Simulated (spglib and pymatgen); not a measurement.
# KI in Cmcm

Space group Cmcm (No. 63); a = 5.0253 Å, b = 8.5105 Å, c = 8.6766 Å, α = β = γ = 90.00°

```tsv
atom	site	symmetry	x	y	z
K	4b	2/m..	0.0000	0.5000	0.0000
I	4c	m2m	0.0000	0.1598	0.2500
```

The cell is strained by +3 % along [010]; perpendicular directions and fractional coordinates are kept.

Task: What space group results, and how do the sites split?

Result: Orthorhombic, point group mmm (order 8, from 8), Pearson symbol oS8. (No energy is implied.) Sites in one of the equivalent settings:

Space group Cmcm (No. 63); a = 5.0253 Å, b = 8.7658 Å, c = 8.6766 Å, α = 90.00°, β = 90.00°, γ = 90.00°

```
atom  site  symmetry       x       y       z
----  ----  --------  ------  ------  ------
K       4b     2/m..  0.0000  0.5000  0.0000
I       4c       m2m  0.0000  0.1598  0.2500
```

The structure is the DFT-relaxed one (GGA, GGA+U or r2SCAN) of Materials Project entry mp-1078836. Worked out with spglib and pymatgen to 0.01 Å.
